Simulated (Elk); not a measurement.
# Magnetic state of ScCo from several starts

Aim: find out whether ScCo carries moments, and which collinear order costs least.

Main program and level: Elk 11.2.3 (patched build); PBE; all-electron APW+lo, Dirac cores, scalar-relativistic bands.

Most raw output is cut from this account.

### 1. The structure

The structure is cubic, space group Pm-3m (No. 221). The conventional cell has a = 3.145 Å, b = 3.145 Å, c = 3.145 Å, α = 90.00°, β = 90.00°, γ = 90.00°. Nearest to Sc lie 8 Co at 2.72 Å. Nearest to Co lie 8 Sc at 2.72 Å. Farther neighbours are not listed.

Coordinates:

```cif
data_structure
_symmetry_space_group_name_H-M 'Pm-3m'
_symmetry_Int_Tables_number 221
_cell_length_a 3.1450
_cell_length_b 3.1450
_cell_length_c 3.1450
_cell_angle_alpha 90.000
_cell_angle_beta 90.000
_cell_angle_gamma 90.000
_cell_volume 31.11
loop_
_atom_site_label
_atom_site_type_symbol
_atom_site_symmetry_multiplicity
_atom_site_Wyckoff_symbol
_atom_site_fract_x
_atom_site_fract_y
_atom_site_fract_z
_atom_site_occupancy
Sc1 Sc 1 b 0.50000 0.50000 0.50000 1
Co1 Co 1 a 0.00000 0.00000 0.00000 1
```

### 2. Order 1, typed as ferro +

Parallel moments need no larger cell; this start tests for a ferromagnetic state only.

The last three numbers of an atom's line are a seed field in its sphere. It points against the wanted moment and shrinks by the factor reducebf each loop.

Input file elk.in:

```
tasks
  0
  33
  73

xctype
  20

rgkmax
  7.0

nempty
  12

swidth
  0.005

reducebf
  0.5

epsengy
  1e-05

maxscl
  100

lmaxi
  2

nrmtscf
  0.5

spinpol
  .true.

sppath
  './'

avec
  5.94318866195 0.00000000000 0.00000000000
  0.00000000000 5.94318866195 0.00000000000
  0.00000000000 0.00000000000 5.94318866195

atoms
  2
  'Sc.in'
  1
  0.5000000000 0.5000000000 0.5000000000   0.000000 0.000000 0.000000
  'Co.in'
  1
  0.0000000000 0.0000000000 0.0000000000   0.000000 0.000000 -0.060000

ngridk
  8 8 8

plot3d
  0 0 0
  1 0 0
  0 1 0
  0 0 1
  16 16 16
```

Run with:

```bash
$ OMP_NUM_THREADS=4 elk
```

Run time: 22 s. Hardware: 4 threads of Arm Neoverse N1, shared host; peak memory 0.08 GiB; 78 s of CPU time.

This step gave:

```
density of states at the Fermi level : 1.117 states/eV/cell
moment between the spheres           : -0.1049 μB
magnetization                        : 0.2310 μB
final state                          : ferromagnetic
largest moment                       : 0.4445 μB
```

After 26 cycles the largest moment stands at 0.445 μB.

### 3. Start 2: antiferro q=(0,1/2,1/2) +-

Reversing part of the moments tests the sign of the couplings between them.

This order needs a doubled cell of 4 atoms. Its mesh is chosen so that both cells sample the same points.

Input file elk.in:

```
tasks
  0

xctype
  20

rgkmax
  7.0

nempty
  12

swidth
  0.005

reducebf
  0.5

epsengy
  1e-05

maxscl
  100

lmaxi
  2

nrmtscf
  0.5

spinpol
  .true.

sppath
  './'

avec
  5.94318866195 0.00000000000 0.00000000000
  0.00000000000 11.88637732390 0.00000000000
  0.00000000000 5.94318866195 5.94318866195

atoms
  2
  'Sc.in'
  2
  0.5000000000 0.0000000000 0.5000000000   0.000000 0.000000 0.000000
  0.5000000000 0.5000000000 0.5000000000   0.000000 0.000000 0.000000
  'Co.in'
  2
  0.0000000000 0.0000000000 0.0000000000   0.000000 0.000000 -0.060000
  0.0000000000 0.5000000000 0.0000000000   0.000000 0.000000 0.060000

ngridk
  8 4 8
```

Run with:

```bash
$ OMP_NUM_THREADS=4 elk
```

Run time: 4.8 min. Hardware: 4 threads; peak memory 0.16 GiB.

The moments died away, and this build then starts once more from a stronger push, within the same count of loops. That gave no lower state.

The spin moment in the muffin-tin sphere vanishes on all atoms.

Read from the output:

| Item | Value |
| --- | --- |
| final state | non-magnetic |

It lies 4.90 meV a seeded atom over the first start.

### 4. Run 3 (antiferro q=(0,0,1/2) +-)

The cell is doubled to 4 atoms to hold this order. Its mesh is chosen so that both cells sample the same points.

Input file elk.in:

```
tasks
  0

xctype
  20

rgkmax
  7.0

nempty
  12

swidth
  0.005

reducebf
  0.5

epsengy
  1e-05

maxscl
  100

lmaxi
  2

nrmtscf
  0.5

spinpol
  .true.

sppath
  './'

avec
  5.94318866195 0.00000000000 0.00000000000
  0.00000000000 5.94318866195 0.00000000000
  0.00000000000 0.00000000000 11.88637732390

atoms
  2
  'Sc.in'
  2
  0.5000000000 0.5000000000 0.2500000000   0.000000 0.000000 0.000000
  0.5000000000 0.5000000000 0.7500000000   0.000000 0.000000 0.000000
  'Co.in'
  2
  0.0000000000 0.0000000000 0.0000000000   0.000000 0.000000 -0.060000
  0.0000000000 0.0000000000 0.5000000000   0.000000 0.000000 0.060000

ngridk
  8 8 4
```

Run with:

```bash
$ OMP_NUM_THREADS=4 elk
```

The job ended after 1.7 min (4 threads; peak memory 0.16 GiB).

Spin moment in the muffin-tin sphere by atom:

| atom | spin moment in the muffin-tin sphere (μB) |
| --- | --- |
| Sc1 | 0.000 |
| Sc2 | 0.000 |
| Co3 | 0.429 |
| Co4 | -0.429 |

This step gave:

| Quantity | Value |
| --- | --- |
| density of states at the Fermi level | 2.146 states/eV/cell |
| moment between the spheres | 0 μB |
| magnetization | 0 μB |
| final state | antiferromagnetic |

It lies 1.77 meV a seeded atom over the first start, and its largest moment is 0.429 μB against 0.445 μB.

### 5. Order 4, typed as antiferro q=(1/2,1/2,1/2) +-

Another pattern of signs weighs the neighbour shells otherwise.

This order needs a doubled cell of 4 atoms. Its mesh is chosen so that both cells sample the same points.

Input file elk.in:

```
tasks
  0

xctype
  20

rgkmax
  7.0

nempty
  12

swidth
  0.005

reducebf
  0.5

epsengy
  1e-05

maxscl
  100

lmaxi
  2

nrmtscf
  0.5

spinpol
  .true.

sppath
  './'

avec
  11.88637732390 0.00000000000 0.00000000000
  5.94318866195 5.94318866195 0.00000000000
  5.94318866195 0.00000000000 5.94318866195

atoms
  2
  'Sc.in'
  2
  0.7500000000 0.5000000000 0.5000000000   0.000000 0.000000 0.000000
  0.2500000000 0.5000000000 0.5000000000   0.000000 0.000000 0.000000
  'Co.in'
  2
  0.0000000000 0.0000000000 0.0000000000   0.000000 0.000000 -0.060000
  0.5000000000 0.0000000000 0.0000000000   0.000000 0.000000 0.060000

ngridk
  4 8 8
```

Run with:

```bash
$ OMP_NUM_THREADS=4 elk
```

Wall time 1.7 min (4 threads); peak memory 0.15 GiB; 5.9 min of CPU time.

The moments died away, and this build then starts once more from a stronger push, within the same count of loops. That gave no lower state.

Read from the output:

```yaml
final_state: non-magnetic
```

It lies 4.88 meV a seeded atom over the first start.

### 6. Start 5: no spin polarisation

A run without seeds gives the energy of the state without moments.

Input file elk.in:

```
tasks
  0

xctype
  20

rgkmax
  7.0

nempty
  12

swidth
  0.005

epsengy
  1e-05

maxscl
  100

lmaxi
  2

nrmtscf
  0.5

sppath
  './'

avec
  5.94318866195 0.00000000000 0.00000000000
  0.00000000000 5.94318866195 0.00000000000
  0.00000000000 0.00000000000 5.94318866195

atoms
  2
  'Sc.in'
  1
  0.5000000000 0.5000000000 0.5000000000   0.000000 0.000000 0.000000
  'Co.in'
  1
  0.0000000000 0.0000000000 0.0000000000   0.000000 0.000000 0.000000

ngridk
  8 8 8
```

Run with:

```bash
$ OMP_NUM_THREADS=4 elk
```

Wall time 3.9 s (4 threads); peak memory 0.05 GiB; 12 s of CPU time.

This step gave:

- density of states at the Fermi level: 1.322 states/eV/cell
- final state: non-magnetic (no spin polarisation)

It lies 4.87 meV a seeded atom over the first start.

### 7. A faulty input

An input with a fault is tried, to see how the program answers.

Changes to elk.in since step 2:

```diff
@@ -2,4 +2,2 @@
   0
-  33
-  73
 
@@ -9,3 +7,3 @@
 rgkmax
-  7.0
+  high
 
@@ -54,8 +52 @@
   8 8 8
-
-plot3d
-  0 0 0
-  1 0 0
-  0 1 0
-  0 0 1
-  16 16 16
```

Run with:

```bash
$ OMP_NUM_THREADS=4 elk
```

The job ended after 0.02 s (4 threads; peak memory 0.05 GiB).

The run ended with an error.

The program's message: “Error(readinput): error reading from elk.in”

The fault put into the input: a word for a number.

The value must be typed in digits.

### 8. Ranking

These are free energies at a smearing of 0.136 eV, so its entropy term is in the differences. They are divided by the number of seeded atoms, so that cells of unlike size compare. Wavevectors q in the names are fractions of the reciprocal vectors of the first run's cell.

Orders:

| start | final state | typed order kept | energy over the lowest (meV a seeded atom) | largest sphere moment (μB) | net moment (μB a primitive cell) | DOS at the Fermi level (states/eV a primitive cell) | mesh matched | CPU time (s) |
| --- | --- | --- | --- | --- | --- | --- | --- | --- |
| ferro + | ferromagnetic | yes | 0 | 0.4445 | 0.231 | 1.117 | yes | 78.04 |
| antiferro q=(0,1/2,1/2) +- | non-magnetic | no | 4.898 | 0 | 0 | 1.322 | yes | 1050 |
| antiferro q=(0,0,1/2) +- | antiferromagnetic | yes | 1.772 | 0.4291 | 0 | 1.073 | yes | 381.5 |
| antiferro q=(1/2,1/2,1/2) +- | non-magnetic | no | 4.884 | 1.71e-4 | 0 | 1.322 | yes | 351.9 |
| no spin polarisation | non-magnetic | - | 4.875 | 0 | 0 | 1.322 | yes | 12.09 |

### 9. What came out

```json
{"lowest state found": "ferromagnetic (typed ferro +)", "largest site moment": "0.445 μB", "next state": "antiferromagnetic, 1.77 meV a seeded atom higher", "energy gained by spin polarisation": "4.87 meV a seeded atom"}
```

The lowest state found is ferromagnetic, reached from the start ferro +, with moments up to 0.445 μB. The two lowest states lie so close that the mesh, the functional or spin–orbit coupling could swap them. Spin polarisation gains little. 2 starts left the typed pattern (a sign turned or a seeded moment died), so such an energy belongs to the state reached, not the one typed. This is the lowest of 5 finished starts, no proof of the ground state.

[Logs and program files are shortened in this print: banners, set-up blocks, solver, clock and traceback lines can be left out without a mark of their own.]

[Logs are printed without paths, hosts, clocks, repeated set-up lines and the standing remarks that a program may print on its own settings, such as how far it seeks lower states.]

[Hosts, paths, dates, database ids (printed as entryN), source tags and the programs' standing remarks are cut or masked in the printed files.]

[Where a cell is said to come from a database of computed structures, the database is the Materials Project.]
